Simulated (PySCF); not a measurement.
Gas-phase reaction: 4 Al(CH₃)₂NH₂ → AlH₃.NH₃ + C₅H₈ (cyclic) + 3 CH₂NH + 3 AlH₃

Energies from PySCF, thermal terms from the rigid-rotor harmonic-oscillator model, ideal gas at 1 bar. † marks an energy on the PBE0/def2-TZVP geometry and frequencies; other levels use their own. CCSD(T) freezes the core. 6-31G* has spherical d functions here. All species are closed-shell singlets. B3LYP is the form with VWN-RPA correlation. Adducts (AlH₃.NH₃) have no counterpoise correction, and HF, PBE, BLYP, B3LYP and PBE0 lack dispersion. Methyl groups turn as free rotors in Al(CH₃)₂NH₂. Al(CH₃)₂NH₂, AlH₃.NH₃, CH₂NH, AlH₃: computed as isolated molecules; such fragments, hydroxides, amides, oligomers or adducts are transient or little studied in the gas. CCSD(T) isn't extrapolated to the basis-set limit. The harmonic model lacks anharmonicity and excited electronic states, which grow with temperature; levels with a mode under 35 cm⁻¹ are left out.

```tsv
level	ΔE electronic, kJ	ΔH°(298 K), kJ	ΔS°(298 K), J/K	ΔG°(2000 K), kJ
B3LYP/6-31G*	1127	1038	488	117
B3LYP/def2-TZVP†	1213	1129	485	222
CCSD(T)/def2-SVP†	1101	1016	485	110
HF/def2-TZVP†	1099	1014	485	108
PBE/def2-TZVP†	1255	1170	485	263
r2SCAN/def2-TZVP†	1327	1243	485	336
ωB97M-V/def2-TZVP†	1279	1195	485	288
ωB97X-V/def2-TZVP†	1257	1173	485	266
```
ΔH° is lowest at HF/def2-TZVP† and highest at r2SCAN/def2-TZVP†. No reference value is set beside these.
